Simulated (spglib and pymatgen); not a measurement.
**Zn7Mo structure problem**

A powder of Zn$_{7}$Mo is cubic.

Simulated powder pattern, Mo Kα, λ = 0.71073 Å (kinematic, ideal powder, no thermal factors, no anomalous dispersion; the 18 strongest lines at most, above 1 %, up to 2θ = 45°):

```tsv
2θ (°)	I/Imax (%)
9.16	1.2
18.38	100
21.25	50
30.24	33
35.62	38
37.26	11
43.29	4.5
```

### Question
What lattice and cell parameters give these lines?

### Answer
With 1/d² = (h² + k² + l²)/a², the values of sin²θ stand in the ratios 3 : 12 : 16 : 32 : 44 : 48 : 64. Centring F, a = b = c = 7.7077 Å, α = β = γ = 90.00°. Lines: 9.16° (111), 18.38° (222), 21.25° (400), 30.24° (440), 35.62° (622), 37.26° (444), 43.29° (800). The structure behind the pattern has space group Fm-3m (No. 225); the lines alone need not fix it.

The structure is the DFT-relaxed one (GGA, GGA+U or r2SCAN) of Materials Project entry mp-644500. (spglib and pymatgen; tolerance 0.01 Å.)
